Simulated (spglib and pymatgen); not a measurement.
# GdZn in Pm-3m

Space group Pm-3m (No. 221); a = b = c = 3.584 Å, α = β = γ = 90.00°

| atom | site | symmetry | x | y | z |
|---|---|---|---|---|---|
| Gd | 1a | m-3m | 0.0000 | 0.0000 | 0.0000 |
| Zn | 1b | m-3m | 0.5000 | 0.5000 | 0.5000 |

Problem. What layers does a cut along (110) meet, and what is the surface unit cell?

Solution. Surface mesh 3.584 Å × 5.068 Å, angle 90.0°, area 18.16 Å². The stacking repeats (up to a lateral shift) every 2.534 Å. Layers (atoms within 0.1 Å grouped), per mesh:

```json
[
 {"layer": "1", "height (Å)": "0.00", "atoms": "Gd Zn", "gap to next (Å)": "2.53"}
]
```

Coordinates from mp-2497 of the Materials Project (computed, not measured). Worked out with spglib and pymatgen to 0.01 Å.
